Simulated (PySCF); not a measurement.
B(H)(F)(vinyl) (C₂H₄BF), SMILES C(BF)=C.

The structure is a stationary point at B3LYP-D3(BJ)/def2-SVP. The values are those of a single conformer.

All values below come from PySCF with M06-2X/def2-TZVPD.

Gas-phase values at a fixed geometry.

| Item | Result |
|---|---|
| total energy | -203.34055 hartree |
| point group | Cs |
| highest occupied level | -9.71 eV |
| lowest empty level | -0.78 eV |
| orbital gap | 8.93 eV |
| dipole moment | 1.86 D |
| quadrupole, principal values (traceless, Buckingham form, about the centre of nuclear charge) | -0.77, -0.61, 1.38 D·Å |
| mean static polarisability | 40.5 bohr³ (6.00 Å³) |
| polarisability, principal values | 29.5, 38.8, 53.2 bohr³ |
